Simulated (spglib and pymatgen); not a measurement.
**NdAl₃Ni₂: a form to analyse**

```cif
data_Al3NdNi2
_chemical_formula_sum 'Nd1 Al3 Ni2'
_space_group_name_H-M_alt 'P6/mmm'
_space_group_IT_number 191
_space_group_name_Hall '-P 6 2'
_cell_length_a 5.31001
_cell_length_b 5.31001
_cell_length_c 4.00161
_cell_angle_alpha 90.000
_cell_angle_beta 90.000
_cell_angle_gamma 120.000
loop_
_atom_site_label
_atom_site_type_symbol
_atom_site_symmetry_multiplicity
_atom_site_Wyckoff_symbol
_atom_site_fract_x
_atom_site_fract_y
_atom_site_fract_z
_atom_site_occupancy
Nd1 Nd 1 a 0.00000 0.00000 0.00000 1
Al1 Al 3 g 0.50000 0.50000 0.50000 1
Ni1 Ni 2 c 0.33333 0.66667 0.00000 1
```

Compute the powder pattern for Cu Kα radiation (λ = 1.54184 Å).

Simulated powder pattern, Cu Kα, λ = 1.54184 Å (kinematic, ideal powder, no thermal factors, no anomalous dispersion; the 30 strongest lines at most, above 1 %, up to 2θ = 90°):

```
2θ (°)  d (Å)  I/Imax (%)         hkl
------  -----  ----------  ----------
19.30   4.599         8.5  (1 0 -1 0)
22.22   4.002          33      (0001)
29.59   3.019          29  (1 0 -1 1)
33.76   2.655          57  (1 1 -2 0)
39.18   2.299          16  (2 0 -2 0)
40.79   2.212         100  (1 1 -2 1)
45.33   2.001          17      (0002)
49.69   1.835         1.7  (1 0 -1 2)
52.66   1.738         1.5  (2 1 -3 0)
57.69   1.598          23  (1 1 -2 2)
57.84   1.594         9.0  (2 1 -3 1)
60.39   1.533          10  (3 0 -3 0)
61.43   1.509         8.4  (2 0 -2 2)
65.17   1.431          24  (3 0 -3 1)
70.61   1.334         1.3      (0003)
71.00   1.328          13  (2 2 -4 0)
71.96   1.312         1.3  (2 1 -3 2)
73.99   1.281         2.2  (1 0 -1 3)
75.45   1.260         6.2  (2 2 -4 1)
78.63   1.217         9.1  (3 0 -3 2)
78.75   1.215         3.8  (3 1 -4 1)
80.60   1.192          13  (1 1 -2 3)
84.22   1.150         1.8  (4 0 -4 0)
88.36   1.106          14  (2 2 -4 2)
```

Coordinates from mp-7186 of the Materials Project (computed, not measured). Worked out with spglib and pymatgen to 0.01 Å.
